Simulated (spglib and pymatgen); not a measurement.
KSi2HO5: orthorhombic, a = 12.6669 Å, b = 8.2664 Å, c = 4.8112 Å, α = 90.00°, β = 90.00°, γ = 90.00°.

Question: Give the spacings of the planes (2 -1 1) and (3 3 -1) and the angle between them.

Answer: d(2 -1 1) = 3.476 Å, d(3 3 -1) = 2.081 Å, angle between normals 111.1°; both lie in the zone [-2 5 9].

Question: Give the spacings of the planes (001) and (-1 1 3) and the angle between them.

Answer: d(001) = 4.811 Å, d(-1 1 3) = 1.562 Å, angle between normals 13.0°; both lie in the zone [-1 -1 0].

Question: Give the spacings of the planes (3 2 -2) and (011) and the angle between them.

Answer: d(3 2 -2) = 1.865 Å, d(011) = 4.158 Å, angle between normals 116.3°; both lie in the zone [4 -3 3].

Coordinates from mp-1203642 of the Materials Project (computed, not measured). Analysis: spglib and pymatgen, 0.01 Å.
